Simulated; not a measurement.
This cell was written in a non-standard basis with a shifted origin.

```
CELL_PARAMETERS angstrom
     -1.55535    -1.55535    11.62985
      4.66605    -1.55535    -3.87662
      1.55535     1.55535    -3.87662
ATOMIC_POSITIONS crystal
  Si 0.06186 0.85066 0.18495
  Si 0.56186 0.35066 0.18495
  Si 0.73299 0.85066 0.85609
  Si 0.23299 0.35066 0.85609
  V  0.39742 0.85066 0.52052
  V  0.89742 0.35066 0.52052
```

Q: Reduce this cell to its standard setting and name the space group.

A: Tetragonal, point group 4/mmm, Pearson symbol tI6; the primitive cell holds 3 atoms. Sites, in one of the equivalent choices of origin:

Space group I4/mmm (No. 139); a = 3.1107 Å, b = 3.1107 Å, c = 7.7532 Å, α = 90.00°, β = 90.00°, γ = 90.00°

```
atom  site  symmetry       x       y       z
----  ----  --------  ------  ------  ------
V       2a     4/mmm  0.0000  0.0000  0.0000
Si      4e       4mm  0.0000  0.0000  0.3356
```

The structure was relaxed: PBEsol, not spin-polarised, no dispersion term. The cell is a decorated prototype, which may or may not be a known phase. Analysis: spglib and pymatgen, 0.01 Å.
